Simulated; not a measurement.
Starting geometry of a relaxation: Al2(mu-OMe)2H4 (intended: bonds 4 Al–H, 4 Al–O, 6 C–H, 2 C–O), torsions set: Al1-O3-C4-H5 = 90 deg, Al1-O10-C11-H12 = 60 deg.

```xyz
16

Al     1.3758    -0.2135    -0.0169
Al    -1.3412     0.2117    -0.0557
O      0.2036     1.2017     0.0428
C      0.4225     2.5936     0.2012
H      0.5530     3.0562    -0.7792
H     -0.4306     3.0540     0.7017
H      1.3192     2.7577     0.8014
H      2.1026    -0.3368     1.3380
H      2.0714    -0.3023    -1.3929
O     -0.1719    -1.2035    -0.0528
C     -0.4457    -2.5927    -0.1395
H      0.0073    -3.1043     0.7131
H     -1.5225    -2.7600    -0.1294
H     -0.0317    -2.9979    -1.0626
H     -2.1124     0.2956     1.2789
H     -1.9991     0.3400    -1.4486
```
Charge 0, spin multiplicity 1.

Calculation: PBE0/def2-TZVP, restricted.

After 31 energy evaluations the energy has fallen by 2.55 kcal/mol and the intended bonds are there. The end point (C2h): minimum. The set torsions now read 106, 106°.

Final geometry:
Distances (Å): Al1–O3 1.847, Al1–H8 1.589, Al1–H9 1.589, Al1–O10 1.847, Al2–O3 1.847, Al2–O10 1.847, Al2–H15 1.589, Al2–H16 1.589, O3–C4 1.418, C4–H5 1.092, C4–H6 1.093, C4–H7 1.093, O10–C11 1.418, C11–H12 1.092, C11–H13 1.093, C11–H14 1.093; angles (°): O3–Al1–H8 108.8, O3–Al1–H9 115.0, O3–Al1–O10 81.3, H8–Al1–H9 121.2, H8–Al1–O10 115.0, H9–Al1–O10 108.8, O3–Al2–O10 81.3, O3–Al2–H15 108.8, O3–Al2–H16 115.0, O10–Al2–H15 115.0, O10–Al2–H16 108.8, H15–Al2–H16 121.2, Al1–O3–Al2 98.7, Al1–O3–C4 128.0, Al2–O3–C4 128.0, O3–C4–H5 109.9, O3–C4–H6 110.0, O3–C4–H7 110.0, H5–C4–H6 109.2, H5–C4–H7 109.2, H6–C4–H7 108.4, Al1–O10–Al2 98.7, Al1–O10–C11 128.0, Al2–O10–C11 128.0, O10–C11–H12 109.9, O10–C11–H13 110.0, O10–C11–H14 110.0, H12–C11–H13 109.2, H12–C11–H14 109.2, H13–C11–H14 108.4.

Bonds are judged by distance (1.2 times the sum of covalent radii, 1.32 for bridging hydrogen, 1.5 where pieces are held stiffly; atoms across a flat four-ring of two O, N, S or halogen bridges, and doubly bridged s-block atoms, are not joined).
